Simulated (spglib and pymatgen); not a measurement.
**Ni$_{2}$Mo$_{4}$C: a form to analyse**

Space group Fd-3m, origin choice 1 (No. 227); a = b = c = 11.239 Å, α = β = γ = 90.00°

| atom | site | symmetry | x | y | z |
|---|---|---|---|---|---|
| Ni | 32e | .3m | 0.4177 | 0.4177 | 0.4177 |
| Mo | 16d | .-3m | 0.6250 | 0.6250 | 0.6250 |
| Mo | 48f | 2.mm | 0.0000 | 0.0000 | 0.1896 |
| C | 16c | .-3m | 0.1250 | 0.1250 | 0.1250 |

Primitive lattice vectors (Å):
```
0.0000  5.6197  5.6197
5.6197  0.0000  5.6197
5.6197  5.6197  0.0000
```

Problem. Give the reciprocal lattice vectors (with 2π) and the volume of the Brillouin zone.

Solution. rows in 1/Å:
```
-0.5590   0.5590   0.5590
 0.5590  -0.5590   0.5590
 0.5590   0.5590  -0.5590
```

Zone volume 0.6988 Å⁻³.

Problem. Reduce the Γ-centred 8×8×8 Monkhorst–Pack mesh by symmetry and time reversal: how many points are left?

Solution. 29 of 512.

Coordinates from mp-21536 of the Materials Project (computed, not measured). Worked out with spglib and pymatgen to 0.01 Å.
